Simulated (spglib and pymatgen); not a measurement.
Simulated powder pattern, Cu Kα, λ = 1.54184 Å (kinematic, ideal powder, no thermal factors, no anomalous dispersion; the 14 strongest lines at most, above 1 %, up to 2θ = 90°):

```json
[
 {"2θ (°)": "11.81", "I/Imax (%)": "15"},
 {"2θ (°)": "23.74", "I/Imax (%)": "6.5"},
 {"2θ (°)": "30.53", "I/Imax (%)": "22"},
 {"2θ (°)": "31.12", "I/Imax (%)": "12"},
 {"2θ (°)": "32.84", "I/Imax (%)": "4.6"},
 {"2θ (°)": "35.54", "I/Imax (%)": "100"},
 {"2θ (°)": "35.95", "I/Imax (%)": "20"},
 {"2θ (°)": "43.19", "I/Imax (%)": "4.3"},
 {"2θ (°)": "47.86", "I/Imax (%)": "16"},
 {"2θ (°)": "54.27", "I/Imax (%)": "21"},
 {"2θ (°)": "64.35", "I/Imax (%)": "18"},
 {"2θ (°)": "66.56", "I/Imax (%)": "16"},
 {"2θ (°)": "66.82", "I/Imax (%)": "20"},
 {"2θ (°)": "89.03", "I/Imax (%)": "7.9"}
]
```

Question: Pick the candidate that matches the pattern.
A. Tl2CN2, P-1 (No. 2), a = 5.3229 Å, b = 6.8537 Å, c = 9.8510 Å, α = 99.24°, β = 98.54°, γ = 112.29°
B. Gd3TlC, Pm-3m (No. 221), a = b = c = 4.9684 Å, α = β = γ = 90.00°
C. ZrNbC2, R-3m, hexagonal axes (No. 166), a = b = 3.2502 Å, c = 15.9680 Å, α = β = 90.00°, γ = 120.00°
D. Zr2TlC, P6₃/mmc (No. 194), a = b = 3.3807 Å, c = 14.9904 Å, α = β = 90.00°, γ = 120.00°

Answer: D, Zr2TlC, P6₃/mmc (No. 194), a = b = 3.3807 Å, c = 14.9904 Å, α = β = 90.00°, γ = 120.00°

Other candidates: ZrNbC2, DFT-relaxed, Materials Project mp-1215222; Gd3TlC, DFT-relaxed, Materials Project mp-1207135; Tl2CN2, DFT-relaxed, Materials Project mp-570443.

Coordinates from mp-1025524 of the Materials Project (computed, not measured). Worked out with spglib and pymatgen to 0.01 Å.
